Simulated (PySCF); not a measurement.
Gas-phase reaction: GeH4 + GeCl2 + Cl2 → 2 GeH2Cl2

Computed with PySCF (xtb for GFN2) and rigid-rotor harmonic-oscillator thermochemistry at 1 bar. † marks an energy on the PBE0/def2-TZVP geometry and frequencies; other levels use their own. CCSD(T) freezes the core. All species are closed-shell singlets. B3LYP is the form with VWN-RPA correlation. Ge: all electrons, no relativistic terms. CCSD(T) isn't extrapolated to the basis-set limit; its ΔH°(298 K) is -367.4 kJ in def2-SVP and -366.8 kJ in def2-TZVPP. The harmonic model lacks anharmonicity and excited electronic states, which grow with temperature; levels with a mode under 35 cm⁻¹ are left out.

| level | ΔE electronic, kJ | ΔH°(298 K), kJ | ΔS°(298 K), J/K | ΔG°(2500 K), kJ |
|---|---|---|---|---|
| B3LYP/def2-TZVP† | -316 | -309 | -134 | -3 |
| BLYP/def2-TZVP† | -280 | -273 | -134 | 32 |
| CCSD(T)/def2-SVP† | -374 | -367 | -134 | -62 |
| GFN2-xTB | -231 | -234 | -129 | 47 |
| HF/def2-TZVP† | -389 | -382 | -134 | -76 |
| M06-2X/def2-TZVP† | -383 | -376 | -134 | -70 |
| PBE/def2-TZVP† | -317 | -310 | -134 | -4 |
| PBE0/def2-SVP† | -372 | -365 | -134 | -60 |
| r2SCAN/def2-TZVP† | -364 | -357 | -134 | -52 |
| LDA/def2-TZVP† | -350 | -343 | -134 | -37 |
ΔH° is lowest at HF/def2-TZVP† and highest at GFN2-xTB. No reference value is set beside these.
